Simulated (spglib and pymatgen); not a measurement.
Simulated powder pattern, Cu Kα1, λ = 1.54056 Å (kinematic, ideal powder, no thermal factors, no anomalous dispersion; the 14 strongest lines at most, above 1 %, up to 2θ = 90°):

```
2θ (°)  I/Imax (%)
------  ----------
23.30           62
23.39           19
27.36           46
27.38           42
27.40          100
27.47           76
28.62           18
28.70           26
43.52           23
43.64           24
47.62           19
47.64           65
47.83           14
55.98           14
```

Problem. Pick the candidate that matches the pattern.
A. Cs2NaMnF6, R-3m, hexagonal axes (No. 166), a = b = 6.3753 Å, c = 31.2525 Å, α = β = 90.00°, γ = 120.00°
B. CsMnFeF6, Imma (No. 74), a = 7.6004 Å, b = 7.6316 Å, c = 10.8061 Å, α = β = γ = 90.00°
C. CsCrFeF6, Imma (No. 74), a = 7.4767 Å, b = 7.5064 Å, c = 10.7871 Å, α = β = γ = 90.00°
D. CsMgFeF6, Imma (No. 74), a = 7.3891 Å, b = 7.4842 Å, c = 10.5272 Å, α = β = γ = 90.00°

Solution. B, CsMnFeF6, Imma (No. 74), a = 7.6004 Å, b = 7.6316 Å, c = 10.8061 Å, α = β = γ = 90.00°

Other candidates: CsMgFeF6, DFT-relaxed, Materials Project mp-1225928; Cs2NaMnF6, DFT-relaxed, Materials Project mp-554858; CsCrFeF6, DFT-relaxed, Materials Project mp-1225950.

Structure: Materials Project mp-1228982, relaxed with DFT. Worked out with spglib and pymatgen to 0.01 Å.
